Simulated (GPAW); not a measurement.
Band structure of Na3Ca (P1, 4 atoms in the cell).

```xyz
4
Lattice="5.3546 0.0000 0.0000 0.0000 5.3546 0.0000 0.0000 0.0000 5.3546" Properties=species:S:1:pos:R:3 pbc="T T T"
Na     0.0242     2.6640     2.6739
Na     2.6740     0.0225     2.7007
Na     2.6593     2.6595    -0.0298
Ca    -0.0028     0.0086     0.0098
```

Method: LDA (Perdew-Wang 92), GPAW PAW datasets LDA (gpaw-data 1.0.1) (plane waves; GPAW).

Settings: mode = pw; ecut = 850 eV; xc = LDA; kpts = 4 4 4; mesh shift (steps) = 0 0 0; occupations.name = methfessel-paxton; occupations.width = 0.272 eV; occupations.order = 0; nbands = -8; symmetry.symmorphic = false; symmetry.tolerance = 0.0005; maxiter = 120; bandpath_npoints = 40.

The starting cell comes from a database of computed structures (which also holds hypothetical and non-ambient phases and stackings), without a prior relaxation at this level. Its atoms were displaced at random from the sites of space group no. 221.

Levels in eV from the Fermi level, bands 12 to 19:
```json
[
 {"point": "Γ", "12": "-23.61", "13": "-23.61", "14": "-3.48", "15": "0.55", "16": "0.55", "17": "1.57", "18": "1.57", "19": "1.57"},
 {"point": "X", "12": "-23.61", "13": "-23.61", "14": "-2.29", "15": "-1.93", "16": "0.84", "17": "1.21", "18": "1.21", "19": "1.93"},
 {"point": "M", "12": "-23.61", "13": "-23.61", "14": "-1.10", "15": "-0.84", "16": "-0.75", "17": "-0.74", "18": "1.44", "19": "1.44"},
 {"point": "R", "12": "-23.61", "13": "-23.61", "14": "0.04", "15": "0.05", "16": "0.05", "17": "0.30", "18": "0.30", "19": "0.30"}
]
```

Bands cross the Fermi level along this path, so the cell is metallic at this level.
